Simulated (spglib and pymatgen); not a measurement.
**Sr2YCoCu2O7 in Ima2**

Space group Ima2 (No. 46); a = 23.155 Å, b = 5.489 Å, c = 5.427 Å, α = 90.00°, β = 90.00°, γ = 90.00°

```tsv
atom	site	symmetry	x	y	z
Sr	8c	1	0.1524	0.0119	0.0133
Y	4a	..2	0.0000	0.0000	0.0133
Co	4b	m..	0.7500	0.0645	0.4802
Cu	8c	1	0.0720	0.5011	0.0153
O	4b	m..	0.7500	0.1124	0.1210
O	8c	1	0.0620	0.2446	0.2601
O	8c	1	0.0646	0.7455	0.2678
O	8c	1	0.1761	0.4648	0.0350
```

Q: Decompose the zone-centre vibrations into irreducible representations and say which are IR or Raman active.

A: Point group mm2, 26 atoms in the primitive cell, 78 modes. Γ = 20A1 + 18A2 + 19B1 + 21B2. Acoustic: A1 + B1 + B2. IR active: 19A1 + 18B1 + 20B2. Raman active: 19A1 + 18A2 + 18B1 + 20B2. Silent: none. (Labels as in phonopy's character tables, standard setting.)

Q: State what symmetry allows for the dielectric, piezoelectric and elastic tensors.

A: Point group: mm2
Centre of inversion: no
Chiral (Sohncke) group: no
Spontaneous polarisation: allowed, components z
Dielectric tensor: 3 independent; non-zero ε11, ε22, ε33
Piezoelectric tensor: 5 independent; non-zero d15, d24, d31, d32, d33
Elastic tensor: 9 independent; non-zero C11, C12, C13, C22, C23, C33, C44, C55, C66

(Cartesian frame: a along x, b in the xy plane; Voigt indices.)

The structure is the DFT-relaxed one (GGA, GGA+U or r2SCAN) of Materials Project entry mp-542434. (spglib and pymatgen; tolerance 0.01 Å.)
